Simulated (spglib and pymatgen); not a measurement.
Film: K2TaCl6, Fm-3m (No. 225), a = b = c = 9.8758 Å, α = β = γ = 90.00°.

Substrate: Pt, Fm-3m (No. 225), a = b = c = 3.9432 Å, α = β = γ = 90.00°; face (110).

Task: How well do low-index faces of K2TaCl6 match Pt (110)? Give a small common cell within about 3 % in length and 1 % in angle.

Result: One answer among several that fit: lattice matching after Zur and McGill, cells up to 250 Å², about 3 % in length and 1 % in angle, strain as put on the film; geometry alone, chemistry at the interface ignored.

```tsv
film face	film meshes	substrate meshes	area (Å²)	side 1 (Å)	side 2 (Å)	angle (°)	strain 1 (%)	strain 2 (%)
(001)	none	–	–	–	–	–	–	–
(110)	1	6	66.0	6.83	9.66	90.0	-2.2	-2.2
(111)	4	15	164.9	6.83	24.15	90.0	-2.2	-0.2
(211)	2	21	230.9	6.83	33.81	90.0	-2.2	-1.2
```

Pt: Coordinates from mp-126 of the Materials Project (computed, not measured).

The structure is the DFT-relaxed one (GGA, GGA+U or r2SCAN) of Materials Project entry mp-31363. (spglib and pymatgen; tolerance 0.01 Å.)
